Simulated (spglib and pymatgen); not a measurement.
This cell was written in a non-standard basis with a shifted origin.

```
CELL_PARAMETERS angstrom
      0.00000     5.74006     0.00000
     -5.74006     5.74006     0.00000
      2.87003     2.87003     5.70330
ATOMIC_POSITIONS crystal
  Ag 0.34103 0.67699 0.76368
  Cu 0.34103 0.92699 0.26368
  In 0.34103 0.17699 0.76368
  In 0.34103 0.42699 0.26368
  S  0.10267 0.05016 0.02984
  S  0.04707 0.56998 0.02984
  S  0.11517 0.27602 0.49752
  S  0.09921 0.81180 0.49752
```

Q: Determine the space group and list the independent atoms.

A: Tetragonal, point group -4, Pearson symbol tI16; the primitive cell holds 8 atoms. Sites, in one of the equivalent choices of origin:

Space group I-4 (No. 82); a = b = 5.7401 Å, c = 11.4066 Å, α = β = γ = 90.00°

| atom | site | symmetry | x | y | z |
|---|---|---|---|---|---|
| In | 2c | -4.. | 0.0000 | 0.5000 | 0.2500 |
| In | 2b | -4.. | 0.0000 | 0.0000 | 0.5000 |
| Cu | 2a | -4.. | 0.0000 | 0.0000 | 0.0000 |
| Ag | 2d | -4.. | 0.5000 | 0.0000 | 0.2500 |
| S | 8g | 1 | 0.2599 | 0.2679 | 0.3831 |

The structure is the DFT-relaxed one (GGA, GGA+U or r2SCAN) of Materials Project entry mp-1224138. By spglib and pymatgen, symprec 0.01 Å.
